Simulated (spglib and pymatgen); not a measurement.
Space group Cmmm (No. 65); a = 7.055 Å, b = 9.981 Å, c = 4.443 Å, α = 90.00°, β = 90.00°, γ = 90.00°

```tsv
atom	site	symmetry	x	y	z
Ce	4i	m2m	0.0000	0.2957	0.0000
Si	2c	mmm	0.0000	0.5000	0.5000
Si	8q	..m	0.1888	0.1323	0.5000
Si	4g	2mm	0.1793	0.0000	0.0000
```

### Question
Generate every atomic position in the conventional cell.

### Answer
18 atoms, in fractional coordinates:

```csv
atom,x,y,z
Ce,0.0000,0.2957,0.0000
Ce,0.0000,0.7043,0.0000
Ce,0.5000,0.2043,0.0000
Ce,0.5000,0.7957,0.0000
Si,0.0000,0.5000,0.5000
Si,0.5000,0.0000,0.5000
Si,0.1888,0.1323,0.5000
Si,0.1888,0.8677,0.5000
Si,0.3112,0.3677,0.5000
Si,0.3112,0.6323,0.5000
Si,0.6888,0.3677,0.5000
Si,0.6888,0.6323,0.5000
Si,0.8112,0.1323,0.5000
Si,0.8112,0.8677,0.5000
Si,0.1793,0.0000,0.0000
Si,0.3207,0.5000,0.0000
Si,0.6793,0.5000,0.0000
Si,0.8207,0.0000,0.0000
```

The structure is the DFT-relaxed one (GGA, GGA+U or r2SCAN) of Materials Project entry mp-1079241. Analysis: spglib and pymatgen, 0.01 Å.
